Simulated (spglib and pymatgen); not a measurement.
```cif
data_F16Rb4Sc4
_chemical_formula_sum 'Rb4 Sc4 F16'
_space_group_name_H-M_alt 'Cmcm'
_space_group_IT_number 63
_space_group_name_Hall '-C 2c 2'
_cell_length_a 4.10331
_cell_length_b 12.93652
_cell_length_c 8.01252
_cell_angle_alpha 90.000
_cell_angle_beta 90.000
_cell_angle_gamma 90.000
loop_
_space_group_symop_operation_xyz
  'x, y, z'
  '-x, -y, -z'
  '-x, -y, z+1/2'
  'x, y, -z+1/2'
  'x, -y, -z'
  '-x, y, z'
  '-x, y, -z+1/2'
  'x, -y, z+1/2'
  'x+1/2, y+1/2, z'
  '-x+1/2, -y+1/2, -z'
  '-x+1/2, -y+1/2, z+1/2'
  'x+1/2, y+1/2, -z+1/2'
  'x+1/2, -y+1/2, -z'
  '-x+1/2, y+1/2, z'
  '-x+1/2, y+1/2, -z+1/2'
  'x+1/2, -y+1/2, z+1/2'
loop_
_atom_site_label
_atom_site_type_symbol
_atom_site_symmetry_multiplicity
_atom_site_Wyckoff_symbol
_atom_site_fract_x
_atom_site_fract_y
_atom_site_fract_z
_atom_site_occupancy
Rb1 Rb 4 c 0.00000 0.26948 0.25000 1
Sc1 Sc 4 a 0.00000 0.00000 0.00000 1
F1 F 4 b 0.00000 0.50000 0.00000 1
F2 F 8 f 0.00000 0.15003 0.54851 1
F3 F 4 c 0.00000 0.03430 0.25000 1
```

Task: Describe the stacking of atomic layers parallel to (010) and the surface mesh of an ideal cut.

Result: Surface mesh 4.103 Å × 8.013 Å, angle 90.0°, area 32.88 Å². The stacking repeats (up to a lateral shift) every 6.468 Å. Layers (atoms within 0.1 Å grouped), per mesh:

| layer | height (Å) | atoms | formal charge | gap to next (Å) |
|---|---|---|---|---|
| 1 | 0.00 | F | -1 | 0.44 |
| 2 | 0.44 | F2 Sc2 | +4 | 0.44 |
| 3 | 0.89 | F | -1 | 1.50 |
| 4 | 2.38 | F2 | -2 | 1.04 |
| 5 | 3.43 | Rb | +1 | 0.50 |
| 6 | 3.93 | Rb | +1 | 1.04 |
| 7 | 4.97 | F2 | -2 | 1.50 |

With formal charges Rb +1, Sc +3, F -1: the layers are charged, but a repeat unit that starts at layer 6 has no dipole, Tasker type II (non-polar for that cut).

Structure: Materials Project mp-1209160, relaxed with DFT. (spglib and pymatgen; tolerance 0.01 Å.)
